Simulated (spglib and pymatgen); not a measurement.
CoH$_{6}$(SeO$_{4}$)$_{2}$: one structure

The cell below is in an arbitrary setting: basis, origin, orientation and order of atoms are not standard.

```xyz
34
Lattice="-4.0392 -7.0053 7.4278 -4.0392 0.0000 7.4278 -3.1768 7.0053 -7.4278" Properties=species:S:1:pos:R:3 pbc="T T T"
Co    -7.3370    -0.9993     4.3215
Co    -5.3174     2.5033     0.6076
H     -8.5930     1.0645     5.1690
H     -4.7593    -4.7086     6.2839
H     -2.7397    -0.7926     2.5700
H     -8.2095    -2.1853     8.7618
H     -6.7378    -4.2953     9.7868
H     -6.5734     0.4396     1.4551
H     -8.1005    -2.4382     7.1879
H     -6.1899    -3.3159     5.0479
H     -6.4644     0.1867    -0.1188
H     -8.4840     1.3173     3.5950
H     -4.7182    -1.2060     6.0730
H     -2.0417     3.9422    -3.9538
O     -1.7096     2.2042    -1.3147
O     -6.3027    -0.4697     6.1071
O     -6.3517     3.0329    -1.1780
O     -4.0938     1.3461    -0.6247
O     -4.2830     1.9737     2.3932
O     -3.7287    -1.2984     6.2438
O     -4.5213     4.8487    -1.8740
O     -6.6906     0.8711     0.5653
O     -4.3321     5.4764    -4.8919
O     -5.7483    -4.2028     9.9577
O     -5.9637    -2.6315     4.3638
O     -6.5409     3.6606     1.8399
O     -7.9833    -2.8697     8.0777
O     -3.7292    -0.7002     2.3992
O     -8.7102     0.6329     4.2791
O     -6.1134     0.1580     3.0892
Se    -4.5044     0.6224     3.4094
Se    -4.9731    -2.8802     8.9475
Se    -2.9535    -2.6210     5.2336
Se    -2.4848     0.8816    -0.3045
```

Question: What is the symmetry of this crystal? Give space group, standard cell and sites.

Answer: Monoclinic, point group 2/m, Pearson symbol mP34; the primitive cell holds 34 atoms. Sites, in one of the equivalent choices of origin:

Space group P2₁/c (No. 14); a = 7.216 Å, b = 7.005 Å, c = 8.455 Å, α = γ = 90.00°, β = 118.54°

| atom | site | symmetry | x | y | z |
|---|---|---|---|---|---|
| Co | 2b | -1 | 0.5000 | 0.5000 | 0.5000 |
| H | 4e | 1 | 0.0051 | 0.5295 | 0.2642 |
| H | 4e | 1 | 0.6102 | 0.2054 | 0.3859 |
| H | 4e | 1 | 0.7137 | 0.3307 | 0.0978 |
| Se | 4e | 1 | 0.1762 | 0.2315 | 0.1228 |
| O | 4e | 1 | 0.4233 | 0.1652 | 0.1659 |
| O | 4e | 1 | 0.2221 | 0.4244 | 0.2596 |
| O | 4e | 1 | 0.1449 | 0.0427 | 0.2588 |
| O | 4e | 1 | 0.6935 | 0.2330 | 0.0057 |

Structure: Materials Project mp-744574, relaxed with DFT. Analysis: spglib and pymatgen, 0.01 Å.
